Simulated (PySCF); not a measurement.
Calculation: ωB97X-D3(BJ)/def2-TZVP // PBE0-D3(BJ)/def2-SVP (PySCF 2.14.0). All species are isolated molecules in the gas phase. One relaxed conformer stands for a flexible species; it need not be the lowest. Excitations are Tamm–Dancoff values on a coarser integration grid. The basis has no diffuse functions, so Rydberg states are missing or too high.

Reference species (SMILES): `[I][Ga]([I])[I]` (neutral, multiplicity 1).

The S1 oscillator strength is 0.000 and the S1–T1 gap (TDA) is 0.37 eV.

Changed species: `C[N](C)[Ga]([N](C)C)[I]` (C–N–Ga–I torsion -16°, I–Ga–N–C torsion 161°) (1 of 3 N(CH3)2 replaced by I; the reference has 3 of 3 N(CH3)2 replaced by I).

Question: Give the shifts of the S1 oscillator strength and S1–T1 gap (TDA).

Answer: the S1 oscillator strength hardly moves; the S1–T1 gap (TDA) falls by 0.02 eV, to 0.35 eV.
